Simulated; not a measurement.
Consider the following.

```xyz
4
Lattice="0.0000 3.0233 3.0233 3.0233 0.0000 3.0233 3.0233 3.0233 0.0000" Properties=species:S:1:pos:R:3 pbc="T T T"
Si     0.0000     0.0000     0.0000
Rh     3.0233     3.0233     3.0233
Rh     1.5117     1.5117     1.5117
Rh     4.5350     4.5350     4.5350
```

Find the space group, the conventional cell and the occupied Wyckoff positions.

Cubic, point group m-3m, Pearson symbol cF16; the primitive cell holds 4 atoms. Sites, in one of the equivalent choices of origin:

Space group Fm-3m (No. 225); a = 6.0467 Å, b = 6.0467 Å, c = 6.0467 Å, α = 90.00°, β = 90.00°, γ = 90.00°

| atom | site | symmetry | x | y | z |
|---|---|---|---|---|---|
| Si | 4a | m-3m | 0.0000 | 0.0000 | 0.0000 |
| Rh | 4b | m-3m | 0.5000 | 0.5000 | 0.5000 |
| Rh | 8c | -43m | 0.2500 | 0.2500 | 0.2500 |

Relaxed structure: PBE, not spin-polarised, no dispersion term. The cell is a decorated prototype, which may or may not be a known phase. Worked out with spglib and pymatgen to 0.01 Å.
